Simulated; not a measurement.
Troubleshooting the program: a failed run on ZnIn₂O₄ (Fd-3m, 14 atoms in the cell). The aim is a self-consistent single point with DFT, LDA (PW92), plane waves, default PAW files made with PBE.

Input as run:

Input for the program:
```yaml
crystal:
  lattice:
    - [0.00000000, 4.33265300, 4.33265300]
    - [4.33265300, 0.00000000, 4.33265300]
    - [4.33265300, 4.33265300, 0.00000000]
  atoms:
    - { symbol: In, position_ang: [1.08316325, 1.08316325, 1.08316325] }
    - { symbol: In, position_ang: [1.08316325, 3.24948975, 3.24948975] }
    - { symbol: In, position_ang: [3.24948975, 1.08316325, 3.24948975] }
    - { symbol: In, position_ang: [3.24948975, 3.24948975, 1.08316325] }
    - { symbol: Zn, position_ang: [6.49897950, 6.49897950, 6.49897950] }
    - { symbol: Zn, position_ang: [4.33265300, 4.33265300, 4.33265300] }
    - { symbol: O, position_ang: [3.14203996, 3.14203996, 3.14203996] }
    - { symbol: O, position_ang: [3.14203996, 5.52326604, 5.52326604] }
    - { symbol: O, position_ang: [5.52326604, 3.14203996, 5.52326604] }
    - { symbol: O, position_ang: [5.52326604, 5.52326604, 3.14203996] }
    - { symbol: O, position_ang: [7.68959254, 7.68959254, 7.68959254] }
    - { symbol: O, position_ang: [7.68959254, 5.30836646, 5.30836646] }
    - { symbol: O, position_ang: [5.30836646, 7.68959254, 5.30836646] }
    - { symbol: O, position_ang: [5.30836646, 5.30836646, 7.68959254] }
kpoints:
  mp_grid: { grid: [7, 7, 7] }
hamiltonian:
  xc: lda
  pseudopotentials: { kind: paw }
scf:
  self_checks: low
output:
  forces: true
  eigenvalues: true
  stress: true
```

The program printed (abridged):

```
Error: YAML parse error: `scf.occupations.method` is required: fixed only where the cell keeps a band gap throughout the run, explicit beside scf.occupations.values (under evaluate: without them), else a smearing such as fermi_dirac (scf.occupations.width is optional; its entry in the input reference gives the default)
```

Q: From the messages shown, name the fault and mend the input.

A: The fault is no occupation method given. This program has no default for the filling of the bands. To fix it, state the occupation method. The program stopped before any SCF iteration.

An input that runs soundly differs in these lines (not the only fix; some lines may just follow from the change or write a value another way):
```diff
+  occupations: { method: methfessel_paxton, width: 0.272 }
```

With that input, the run converged in 8 iterations: free energy E − TS (on the zero of these files) -32763.3090 eV; gap on the k-point mesh 1.73 eV; pressure 19.09 GPa; largest force (vector length) 2.901 eV/Å (DFT, LDA (PW92), plane waves, default PAW files made with PBE).

On the sound input: the starting cell was generated: these elements placed on a structure prototype, without a prior relaxation; it need not be a known phase or ordering of this composition. With a pressure of about 19 GPa the cell is away from its equilibrium volume at this level. Forces in this geometry exceed 1 eV/Å. The program's pressure includes its estimate of the finite-basis (Pulay) stress. Without the estimate this run gives 18.14 GPa.
